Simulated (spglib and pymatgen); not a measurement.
Simulated powder pattern, Cu Kα1, λ = 1.54056 Å (kinematic, ideal powder, no thermal factors, no anomalous dispersion; the 14 strongest lines at most, above 1 %, up to 2θ = 90°):

| 2θ (°) | I/Imax (%) |
|---|---|
| 14.76 | 10 |
| 28.49 | 6.9 |
| 29.78 | 100 |
| 34.52 | 38 |
| 45.35 | 2.5 |
| 49.62 | 43 |
| 52.06 | 2.0 |
| 58.95 | 44 |
| 61.85 | 12 |
| 63.98 | 1.7 |
| 69.47 | 2.1 |
| 72.81 | 6.6 |
| 80.59 | 18 |
| 83.14 | 16 |

Which structure gives this pattern?
A) VCdO3, Pnma (No. 62), a = 14.2840 Å, b = 3.5897 Å, c = 5.2649 Å, α = β = γ = 90.00°
B) Cd2Re2O7, Fd-3m, origin choice 1 (No. 227), a = b = c = 10.3836 Å, α = β = γ = 90.00°
C) Cd3(BO3)2, P-1 (No. 2), a = 6.1437 Å, b = 6.1845 Å, c = 7.4701 Å, α = 76.47°, β = 80.72°, γ = 82.40°
D) Re2SbO6, C2/c (No. 15), a = 16.0883 Å, b = 4.9589 Å, c = 5.5048 Å, α = γ = 90.00°, β = 91.70°

B, Cd2Re2O7, Fd-3m, origin choice 1 (No. 227), a = b = c = 10.3836 Å, α = β = γ = 90.00°

Other candidates: VCdO3, DFT-relaxed, Materials Project mp-556857; Cd3(BO3)2, DFT-relaxed, Materials Project mp-1192091; Re2SbO6, DFT-relaxed, Materials Project mp-15910.

Structure: Materials Project mp-16783, relaxed with DFT. By spglib and pymatgen, symprec 0.01 Å.
